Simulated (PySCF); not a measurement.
Gas-phase reaction: 3 GaI + 3 H₂ = GaI₃ + 2 GaH₃

Computed with PySCF and rigid-rotor harmonic-oscillator thermochemistry at 1 bar. † marks an energy on the PBE0/def2-TZVP geometry and frequencies. MP2 freezes the core. All species are closed-shell singlets. B3LYP is the form with VWN-RPA correlation. I: scalar-relativistic def2 core potential, no spin-orbit coupling. Ga: all electrons, no relativistic terms. GaH₃: computed as isolated molecules; such fragments, hydroxides, amides, oligomers or adducts are transient or little studied in the gas. MP2 isn't extrapolated to the basis-set limit; its ΔH°(298 K) is -56.2 kJ in def2-SVP and -47.2 kJ in def2-TZVPP. The harmonic model lacks anharmonicity and excited electronic states, which grow with temperature; levels with a mode under 35 cm⁻¹ are left out. Soft modes under 120 cm⁻¹ make the harmonic entropy rough for GaI₃.

```tsv
level	ΔE electronic, kJ	ΔH°(298 K), kJ	ΔS°(298 K), J/K	ΔG°(2500 K), kJ
B3LYP/def2-TZVP†	78	84	-348	952
M06-2X/def2-TZVP†	30	35	-348	903
MP2/def2-TZVPP†	-53	-47	-348	821
PBE/def2-TZVP†	46	52	-348	920
r2SCAN/def2-TZVP†	-19	-13	-348	855
LDA/def2-TZVP†	-60	-54	-348	814
ωB97M-V/def2-TZVP†	6	12	-348	880
```
ΔH° is lowest at LDA/def2-TZVP† and highest at B3LYP/def2-TZVP†. No reference value is set beside these.
